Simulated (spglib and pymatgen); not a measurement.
SrCa(CuO2)2 in Amm2

Space group Amm2 (No. 38); a = 3.940 Å, b = 3.510 Å, c = 16.086 Å, α = β = γ = 90.00°

```json
[
 {"atom": "Sr", "site": "2b", "symmetry": "mm2", "x": "0.5000", "y": "0.5000", "z": "0.8302"},
 {"atom": "Ca", "site": "2a", "symmetry": "mm2", "x": "0.0000", "y": "0.0000", "z": "0.6687"},
 {"atom": "Cu", "site": "2b", "symmetry": "mm2", "x": "0.5000", "y": "0.5000", "z": "0.5629"},
 {"atom": "Cu", "site": "2a", "symmetry": "mm2", "x": "0.0000", "y": "0.0000", "z": "0.9380"},
 {"atom": "O", "site": "2b", "symmetry": "mm2", "x": "0.5000", "y": "0.5000", "z": "0.4450"},
 {"atom": "O", "site": "2a", "symmetry": "mm2", "x": "0.0000", "y": "0.0000", "z": "0.0593"},
 {"atom": "O", "site": "2b", "symmetry": "mm2", "x": "0.5000", "y": "0.5000", "z": "0.6795"},
 {"atom": "O", "site": "2a", "symmetry": "mm2", "x": "0.0000", "y": "0.0000", "z": "0.8164"}
]
```

The cell is strained by -3 % along [111]; perpendicular directions and fractional coordinates are kept.

Task: Give the symmetry of the changed crystal and its independent sites.

Result: Triclinic, point group 1 (order 1, from 4), Pearson symbol aP8. Sites in one of the equivalent settings:

Space group P1 (No. 1); a = 3.506 Å, b = 3.933 Å, c = 7.999 Å, α = 89.21°, β = 78.03°, γ = 89.84°

```
atom  site  symmetry       x       y       z
----  ----  --------  ------  ------  ------
Sr      1a         1  0.6698  0.5000  0.6604
Ca      1a         1  0.3313  0.0000  0.3374
Cu      1a         1  0.9371  0.5000  0.1258
Cu      1a         1  0.0620  0.0000  0.8760
O       1a         1  0.0550  0.5000  0.8900
O       1a         1  0.9407  0.0000  0.1186
O       1a         1  0.8205  0.5000  0.3590
O       1a         1  0.1836  0.0000  0.6328
```

The structure is the DFT-relaxed one (GGA, GGA+U or r2SCAN) of Materials Project entry mp-1218417. By spglib and pymatgen, symprec 0.01 Å.
